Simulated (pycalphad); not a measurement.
An equivalent pycalphad script:

```python
from pycalphad import Database, equilibrium, calculate, variables as v
import numpy as np
db = Database('COST507.tdb')
comps = ['SN', 'AL', 'VA']
phases = ['BCT_A5', 'FCC_A1', 'LIQUID']
eq = equilibrium(db, comps, phases, {v.X('AL'): 0.1563, v.T: np.arange(650, 299, -10), v.P: 101325, v.N: 1}, output=['HM', 'SM'])
```

Computed with pycalphad from the COST 507 light-alloy database (1999), at 1 atm. These are 1990s assessments: newer ones move some temperatures and phases. Phase fractions are per mole of atoms.

Results at three of the temperatures:

```
T = 560.00 K, P = 101325 Pa, N = 1 mol of atoms
G = -29987 J/mol, H = 14232 J/mol, S = 78.96 J/(mol K)  (SER reference)
chemical potentials (J/mol): Sn -32176, Al -18166
phase             fraction      x(Sn)      x(Al)
LIQUID              0.8778     0.9611     0.0389
FCC_A1              0.1222   0.000114     0.9999
```

```
T = 510.00 K, P = 101325 Pa, N = 1 mol of atoms
G = -26124 J/mol, H = 12406 J/mol, S = 75.55 J/(mol K)  (SER reference)
chemical potentials (J/mol): Sn -28000, Al -15997
phase             fraction      x(Sn)      x(Al)
LIQUID              0.8623     0.9784     0.0216
FCC_A1              0.1377   4.58e-05     1.0000
```

```
T = 340.00 K, P = 101325 Pa, N = 1 mol of atoms
G = -16262 J/mol, H = 1138 J/mol, S = 51.18 J/(mol K)  (SER reference)
chemical potentials (J/mol): Sn -17479, Al -9691
phase             fraction      x(Sn)      x(Al)
BCT_A5              0.8442     0.9994   0.000601
FCC_A1              0.1558   1.19e-07     1.0000
```

Changes of the phase set, refined by bisection:

```csv
T (K),phases above,phases below
502.4,FCC_A1 + LIQUID,BCT_A5 + FCC_A1
```

FCC_A1 is fcc; BCT_A5 is bct (Sn).
